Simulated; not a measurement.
The pair A = PH3 (SMILES P) (first 4 atoms), B = C2H3N (SMILES CC#N); geometry from B3LYP-D3(BJ)/def2-TZVP.
(charge 0, multiplicity 1):
```xyz
10

P     -0.0209    -0.2321     0.4519
H      0.0499    -0.3349    -0.9615
H     -1.4340    -0.1580     0.4806
H      0.1519     1.1726     0.4632
C      0.6715    -1.0035     4.2017
C     -0.2458     0.0817     3.8966
N     -0.9694     0.9378     3.6411
H      1.0331    -1.4422     3.2712
H      1.5207    -0.6289     4.7737
H      0.1646    -1.7720     4.7856
```

Correlated levels freeze the cores. MP2 and its Hartree–Fock in aug-cc-pV(T+d)Z are density fitted.

Programs: an electronic-structure code (Gaussian orbitals). Each number belongs to the level named beside it.

The counterpoise-corrected interaction energy is E(AB) − E(A in the pair's basis) − E(B in the pair's basis). Total energies (hartree):

```json
[
 {"level": "HF/aug-cc-pV(D+d)Z", "AB": "-474.4219067", "A in the pair's basis": "-342.4778443", "B in the pair's basis": "-131.9437004"},
 {"level": "MP2/aug-cc-pV(D+d)Z", "AB": "-475.0051370", "A in the pair's basis": "-342.6203670", "B in the pair's basis": "-132.3811279"},
 {"level": "HF/aug-cc-pV(T+d)Z", "AB": "-474.4662733", "A in the pair's basis": "-342.4906552", "B in the pair's basis": "-131.9752851"},
 {"level": "MP2/aug-cc-pV(T+d)Z", "AB": "-475.1656843", "A in the pair's basis": "-342.6640478", "B in the pair's basis": "-132.4974502"},
 {"level": "CCSD(T)/aug-cc-pV(D+d)Z", "AB": "-475.0788508", "A in the pair's basis": "-342.6550926", "B in the pair's basis": "-132.4206401"}
]
```

Work out the counterpoise-corrected interaction energy at the basis-set limit: extrapolate the MP2 correlation part as X⁻³, take Hartree–Fock from the larger set, and add the CCSD(T) − MP2 difference of aug-cc-pV(D+d)Z.


1. Differences (1 hartree = 627.509 kcal/mol): HF/aug-cc-pV(D+d)Z -0.227; MP2/aug-cc-pV(D+d)Z -2.285; HF/aug-cc-pV(T+d)Z -0.209; MP2/aug-cc-pV(T+d)Z -2.627; CCSD(T)/aug-cc-pV(D+d)Z -1.957.
2. Correlation parts, MP2 less HF: -2.058 in aug-cc-pV(D+d)Z (X = 2), -2.418 in aug-cc-pV(T+d)Z (X = 3).
3. Limit (3³·(-2.418) − 2³·(-2.058))/(3³ − 2³) = -2.569; with HF/aug-cc-pV(T+d)Z it gives -2.778.
4. CCSD(T) less MP2 in aug-cc-pV(D+d)Z: 0.329.
Result: -2.45 kcal/mol, against -2.29 at MP2/aug-cc-pV(D+d)Z. It is an estimate of this method's limit, not of the exact value.

The program is an electronic-structure code.
